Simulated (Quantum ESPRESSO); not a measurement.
Field gradients of SrCaH₃I from PBE PAW (JTH datasets; density from pw.x of a modified build of Quantum ESPRESSO, gradients reconstructed from it by a script), 30 Ha, k-mesh 6×6×3 through Γ:

```yaml
crystal:
  lattice:
    - [4.12615, 0.00000, 0.00000]
    - [-2.06307, 3.57335, 0.00000]
    - [0.00000, 0.00000, 7.51387]
  atoms:
    - { symbol: Ca, position: [0.66667, 0.33333, 0.67135] }
    - { symbol: Sr, position: [0.33333, 0.66667, 0.32101] }
    - { symbol: H, position: [0.00000, 0.00000, 0.50237] }
    - { symbol: H, position: [0.66667, 0.33333, 0.36888] }
    - { symbol: H, position: [0.33333, 0.66667, 0.64785] }
    - { symbol: I, position: [0.00000, 0.00000, 0.98854] }
```
The cell was made here from a computed Materials Project entry: one of 2 Sr replaced by Ca, cell and atoms relaxed (PBE without dispersion, pw.x of Quantum ESPRESSO, symmetry kept). The parent is Sr2H3I in P-3m1; whether this form has been observed was not checked. The swapped cell is a model, not a known phase. Stability against distortions was not tested.

Vzz is the sum of three terms, each taken along its main axis: the smooth valence density, the ions (nucleus and frozen core) with the augmentation charges of all other spheres, and the all-electron minus smooth density in the atom's own sphere. The split hangs on the datasets.  Cores are frozen. Ca, Sr, I had no test against all-electron runs. Spin–orbit coupling is left out, a limit on I.

```csv
site,smooth valence density,ions and other spheres,own sphere,Vzz (a.u.)
Ca (atom 1),0.000,0.006,(withheld),(withheld)
Sr (atom 2),0.020,-0.015,(withheld),(withheld)
I (atom 6),-0.066,0.079,(withheld),(withheld)
```

What belongs in the gaps?


- Ca (atom 1), own sphere: 0.075
- Ca (atom 1), Vzz (a.u.): 0.081
- Sr (atom 2), own sphere: 0.308
- Sr (atom 2), Vzz (a.u.): 0.314
- I (atom 6), own sphere: 1.376
- I (atom 6), Vzz (a.u.): 1.389
